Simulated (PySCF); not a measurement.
Gas-phase reaction: InH3 + 3 F2 ⇌ InF3 + 3 HF

Energies from PySCF (xtb for GFN2), thermal terms from the rigid-rotor harmonic-oscillator model, ideal gas at 1 bar. † marks an energy on the PBE0/def2-TZVP geometry and frequencies; other levels use their own. CCSD(T) freezes the core. All species are closed-shell singlets. B3LYP is the form with VWN-RPA correlation. In: scalar-relativistic def2 core potential, no spin-orbit coupling. InH3: computed as isolated molecules; such fragments, hydroxides, amides, oligomers or adducts are transient or little studied in the gas. CCSD(T) isn't extrapolated to the basis-set limit; its ΔH°(298 K) is -1658.4 kJ in def2-SVP and -1725.4 kJ in def2-TZVPP. The harmonic model lacks anharmonicity and excited electronic states, which grow with temperature; levels with a mode under 35 cm⁻¹ are left out.

ΔH° and ΔS° at 298 K: B3LYP/def2-TZVP† -1681 kJ, -4 J/K; BLYP/def2-TZVP† -1618 kJ, -4 J/K; CCSD(T)/def2-SVP† -1658 kJ, -4 J/K; GFN2-xTB -1316 kJ, 15 J/K.

**Question.** With the heat capacities included, give log10 K (1 bar) at 1000, 1400, 1800, 2000, 2500 K from B3LYP/def2-TZVP†, BLYP/def2-TZVP†, CCSD(T)/def2-SVP†, GFN2-xTB.

**Answer.** 
```
T (K)  B3LYP/def2-TZVP†  BLYP/def2-TZVP†  CCSD(T)/def2-SVP†  GFN2-xTB
-----  ----------------  ---------------  -----------------  --------
1000               87.9             84.6               86.7      69.7
1400               62.8             60.5               62.0      50.0
1800               48.8             47.0               48.2      39.0
2000               43.9             42.3               43.4      35.2
2500               35.1             33.8               34.7      28.3
```
